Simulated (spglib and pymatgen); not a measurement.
## RbSmSe₂: one structure

Space group R-3m, hexagonal axes (No. 166); a = 4.314 Å, b = 4.314 Å, c = 23.852 Å, α = 90.00°, β = 90.00°, γ = 120.00°

| atom | site | symmetry | x | y | z |
|---|---|---|---|---|---|
| Rb | 3a | -3m | 0.0000 | 0.0000 | 0.0000 |
| Sm | 3b | -3m | 0.0000 | 0.0000 | 0.5000 |
| Se | 6c | 3m | 0.0000 | 0.0000 | 0.2332 |

Problem. List the strongest reflections for Fe Kα radiation (λ = 1.93735 Å).

Solution. Simulated powder pattern, Fe Kα, λ = 1.93735 Å (kinematic, ideal powder, no thermal factors, no anomalous dispersion; the 30 strongest lines at most, above 1 %, up to 2θ = 90°):

| 2θ (°) | I/Imax (%) | hkl |
|---|---|---|
| 14.00 | 25 | (0003) |
| 28.21 | 4.6 | (0006) |
| 30.43 | 2.0 | (1 0 -1 1) |
| 31.53 | 5.8 | (0 1 -1 2) |
| 35.64 | 100 | (1 0 -1 4) |
| 45.26 | 10 | (1 0 -1 7) |
| 49.13 | 33 | (0 1 -1 8) |
| 53.38 | 35 | (1 1 -2 0) |
| 55.47 | 5.1 | (1 1 -2 3) |
| 57.61 | 4.5 | (1 0 -1 10) |
| 58.33 | 4.7 | (0 0 0 12) |
| 61.46 | 3.5 | (1 1 -2 6) |
| 62.20 | 6.3 | (0 1 -1 11) |
| 65.84 | 18 | (0 2 -2 4) |
| 72.52 | 2.7 | (0 2 -2 7) |
| 75.06 | 1.4 | (0 0 0 15) |
| 75.47 | 9.8 | (2 0 -2 8) |
| 77.35 | 3.8 | (0 1 -1 14) |
| 82.40 | 1.7 | (0 2 -2 10) |
| 83.02 | 11 | (1 1 -2 12) |
| 86.39 | 2.8 | (2 0 -2 11) |
| 88.79 | 2.8 | (1 0 -1 16) |
| 89.66 | 17 | (2 1 -3 4) |

Structure: Materials Project mp-10780, relaxed with DFT. By spglib and pymatgen, symprec 0.01 Å.
